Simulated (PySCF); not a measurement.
Gas-phase reaction: SiH4 + 3 Si = 4 SiH

Method: PySCF energies plus ideal-gas RRHO corrections (1 bar). The comparison is the NASA 1993 polynomial table, which mixes measured and estimated data. † marks an energy on the PBE0/def2-TZVP geometry and frequencies; other levels use their own. MP2 freezes the core. 6-31G* has spherical d functions here. Open shells (unrestricted): Si (multiplicity 3, electronic degeneracy 9), SiH (multiplicity 2, electronic degeneracy 4); the rest are closed-shell singlets. Spin-orbit splitting is ignored; it lowers the true energy and changes the entropy of Si, SiH. B3LYP is the form with VWN-RPA correlation. MP2 isn't extrapolated to the basis-set limit; its ΔH°(298 K) is 153.4 kJ in def2-SVP and 145.2 kJ in def2-TZVPP. The harmonic model lacks anharmonicity and excited electronic states, which grow with temperature; levels with a mode under 35 cm⁻¹ are left out. The table's entry may be an old estimate for SiH (not checked at source).

log10 K (1 bar standard state):

| T (K) | table | B3LYP/6-31G* | B3LYP/def2-TZVP† | M06-2X/def2-TZVP† | MP2/def2-SVP† |
|---|---|---|---|---|---|
| 600 | -6.2 | -3.2 | -2.1 | -2.1 | -9.0 |
| 1400 | -0.2 | 1.0 | 1.5 | 1.5 | -1.5 |
| 1600 | 0.3 | 1.4 | 1.8 | 1.8 | -0.8 |
| 2000 | 1.0 | 1.9 | 2.2 | 2.2 | 0.1 |
| 2500 | 1.5 | 2.2 | 2.4 | 2.4 | 0.8 |
Ten kJ in ΔG° is worth 0.87 decades in K at 600 K and 0.21 at 2500 K.
